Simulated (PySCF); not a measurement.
Gas-phase reaction: 3 Cd + 3 H2 + 2 C3H6 (propylene) ⇌ 3 Cd(CH3)2

Computed with PySCF and rigid-rotor harmonic-oscillator thermochemistry at 1 bar. † marks an energy on the PBE0/def2-TZVP geometry and frequencies; other levels use their own. MP2 and CCSD(T) freeze the core. All species are closed-shell singlets. B3LYP is the form with VWN-RPA correlation. Cd: scalar-relativistic def2 core potential, no spin-orbit coupling. Methyl groups turn as free rotors in Cd(CH3)2. MP2 isn't extrapolated to the basis-set limit; its ΔH°(298 K) is -82.9 kJ in def2-SVP and -92.6 kJ in def2-TZVPP. CCSD(T) isn't extrapolated to the basis-set limit; its ΔH°(298 K) is -26.2 kJ in def2-SVP and -53.5 kJ in def2-TZVPP. The harmonic model lacks anharmonicity and excited electronic states, which grow with temperature; levels with a mode under 35 cm⁻¹ are left out. Internal rotation in C3H6 (propylene) is treated as a harmonic vibration of one conformer, which makes the entropy rough.

```csv
level,"ΔE electronic, kJ","ΔH°(298 K), kJ","ΔS°(298 K), J/K","ΔG°(2500 K), kJ"
B3LYP/def2-TZVP†,-1,35,-517,1345
BLYP/def2-TZVP†,40,76,-517,1386
CCSD(T)/def2-TZVPP†,-89,-53,-517,1257
M06-2X/def2-TZVP†,-34,2,-517,1313
MP2/def2-TZVPP†,-129,-93,-517,1218
PBE/def2-SVP,-90,-54,-516,1254
PBE0/def2-QZVP†,-139,-103,-517,1207
r2SCAN/def2-TZVP†,-135,-99,-517,1211
LDA/def2-TZVP†,-236,-200,-517,1111
ωB97M-V/def2-TZVP†,-131,-95,-517,1216
ωB97X-V/def2-TZVP†,-156,-120,-517,1191
```
ΔH° is lowest at LDA/def2-TZVP† and highest at BLYP/def2-TZVP†. No reference value is set beside these.
